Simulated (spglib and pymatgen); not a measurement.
**Ba$_{3}$(SnAs$_{2}$)$_{2}$ in P2₁/c**

Space group P2₁/c (No. 14); a = 8.162 Å, b = 20.070 Å, c = 8.019 Å, α = γ = 90.00°, β = 112.32°

```tsv
atom	site	symmetry	x	y	z
Ba	4e	1	0.2125	0.6830	0.0088
Ba	4e	1	0.2618	0.4398	0.0062
Ba	4e	1	0.2581	0.9360	0.0116
Sn	4e	1	0.2105	0.1237	0.0249
Sn	4e	1	0.3152	0.2582	0.4005
As	4e	1	0.4963	0.0650	0.2446
As	4e	1	0.0022	0.4446	0.2511
As	4e	1	0.0382	0.1828	0.2158
As	4e	1	0.5087	0.3000	0.2145
```

**Question.** Generate every atomic position in the conventional cell.

**Answer.** 36 atoms, in fractional coordinates:

| atom | x | y | z |
|---|---|---|---|
| Ba | 0.2125 | 0.6830 | 0.0088 |
| Ba | 0.2125 | 0.8170 | 0.5088 |
| Ba | 0.7875 | 0.1830 | 0.4912 |
| Ba | 0.7875 | 0.3170 | 0.9912 |
| Ba | 0.2618 | 0.0602 | 0.5062 |
| Ba | 0.2618 | 0.4398 | 0.0062 |
| Ba | 0.7382 | 0.5602 | 0.9938 |
| Ba | 0.7382 | 0.9398 | 0.4938 |
| Ba | 0.2581 | 0.5640 | 0.5116 |
| Ba | 0.2581 | 0.9360 | 0.0116 |
| Ba | 0.7419 | 0.0640 | 0.9884 |
| Ba | 0.7419 | 0.4360 | 0.4884 |
| Sn | 0.2105 | 0.1237 | 0.0249 |
| Sn | 0.2105 | 0.3763 | 0.5249 |
| Sn | 0.7895 | 0.6237 | 0.4751 |
| Sn | 0.7895 | 0.8763 | 0.9751 |
| Sn | 0.3152 | 0.2418 | 0.9005 |
| Sn | 0.3152 | 0.2582 | 0.4005 |
| Sn | 0.6848 | 0.7418 | 0.5995 |
| Sn | 0.6848 | 0.7582 | 0.0995 |
| As | 0.4963 | 0.0650 | 0.2446 |
| As | 0.4963 | 0.4350 | 0.7446 |
| As | 0.5037 | 0.5650 | 0.2554 |
| As | 0.5037 | 0.9350 | 0.7554 |
| As | 0.0022 | 0.0554 | 0.7511 |
| As | 0.0022 | 0.4446 | 0.2511 |
| As | 0.9978 | 0.5554 | 0.7489 |
| As | 0.9978 | 0.9446 | 0.2489 |
| As | 0.0382 | 0.1828 | 0.2158 |
| As | 0.0382 | 0.3172 | 0.7158 |
| As | 0.9618 | 0.6828 | 0.2842 |
| As | 0.9618 | 0.8172 | 0.7842 |
| As | 0.4913 | 0.7000 | 0.7855 |
| As | 0.4913 | 0.8000 | 0.2855 |
| As | 0.5087 | 0.2000 | 0.7145 |
| As | 0.5087 | 0.3000 | 0.2145 |

The structure is the DFT-relaxed one (GGA, GGA+U or r2SCAN) of Materials Project entry mp-17470. By spglib and pymatgen, symprec 0.01 Å.
